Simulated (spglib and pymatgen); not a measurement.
Space group I4/mmm (No. 139); a = 20.627 Å, b = 20.627 Å, c = 3.841 Å, α = 90.00°, β = 90.00°, γ = 90.00°

```
atom  site  symmetry       x       y       z
----  ----  --------  ------  ------  ------
Nb     16l       m..  0.1352  0.2665  0.0000
Nb      8i      m2m.  0.0000  0.1315  0.0000
Nb      8i      m2m.  0.0000  0.4008  0.0000
O      16l       m..  0.0691  0.2098  0.0000
O       8h      m.2m  0.2065  0.2065  0.0000
O      16l       m..  0.2100  0.3514  0.0000
O       8h      m.2m  0.0698  0.0698  0.0000
O       8j      m2m.  0.0000  0.1450  0.5000
O      16l       m..  0.0689  0.3477  0.0000
O       8j      m2m.  0.0661  0.5000  0.0000
```

Decompose the zone-centre vibrations into irreducible representations and say which are IR or Raman active.

Point group 4/mmm, 56 atoms in the primitive cell, 168 modes. Γ = 14A1g + 14A2g + 14B1g + 14B2g + 14Eg + 4A1u + 10A2u + 6B1u + 8B2u + 28Eu. Acoustic: A2u + Eu. IR active: 9A2u + 27Eu. Raman active: 14A1g + 14B1g + 14B2g + 14Eg. Silent: 14A2g + 4A1u + 6B1u + 8B2u. (Labels as in phonopy's character tables, standard setting.)

Coordinates from mp-556048 of the Materials Project (computed, not measured). By spglib and pymatgen, symprec 0.01 Å.
